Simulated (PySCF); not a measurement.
Gas-phase reaction: Si2H6 + 5 O2 → 2 SiO(OH)2 + 2 HO2

Energies from PySCF, thermal terms from the rigid-rotor harmonic-oscillator model, ideal gas at 1 bar. † marks an energy on the PBE0/def2-TZVP geometry and frequencies; other levels use their own. MP2 and CCSD(T) freeze the core. 6-31G* has spherical d functions here. Open shells (unrestricted): O2 (multiplicity 3), HO2 (multiplicity 2); the rest are closed-shell singlets. B3LYP is the form with VWN-RPA correlation. SiO(OH)2: computed as isolated molecules; such fragments, hydroxides, amides, oligomers or adducts are transient or little studied in the gas. MP2 isn't extrapolated to the basis-set limit; its ΔH°(298 K) is -1367.0 kJ in def2-SVP and -1671.8 kJ in def2-TZVPP. CCSD(T) isn't extrapolated to the basis-set limit; its ΔH°(298 K) is -1318.6 kJ in def2-SVP and -1597.6 kJ in def2-TZVPP. The harmonic model lacks anharmonicity and excited electronic states, which grow with temperature; levels with a mode under 35 cm⁻¹ are left out. Internal rotation in Si2H6, SiO(OH)2 is treated as a harmonic vibration of one conformer, which makes the entropy rough.

```tsv
level	ΔE electronic, kJ	ΔH°(298 K), kJ	ΔS°(298 K), J/K	ΔG°(800 K), kJ
B3LYP/6-31G*	-1344	-1288	-255	-1084
B3LYP/def2-TZVP†	-1561	-1500	-258	-1293
BLYP/def2-TZVP†	-1511	-1450	-258	-1243
CCSD(T)/def2-SVP†	-1380	-1319	-258	-1112
MP2/def2-SVP†	-1428	-1367	-258	-1160
MP2/def2-TZVPP†	-1733	-1672	-258	-1465
PBE/def2-SVP	-1312	-1257	-253	-1055
PBE/def2-TZVP†	-1502	-1441	-258	-1234
PBE0/def2-SVP†	-1355	-1293	-258	-1087
PBE0/def2-TZVP	-1532	-1471	-258	-1264
r2SCAN/def2-TZVP†	-1540	-1478	-258	-1272
```
ΔH° is lowest at MP2/def2-TZVPP† and highest at PBE/def2-SVP. No reference value is set beside these.
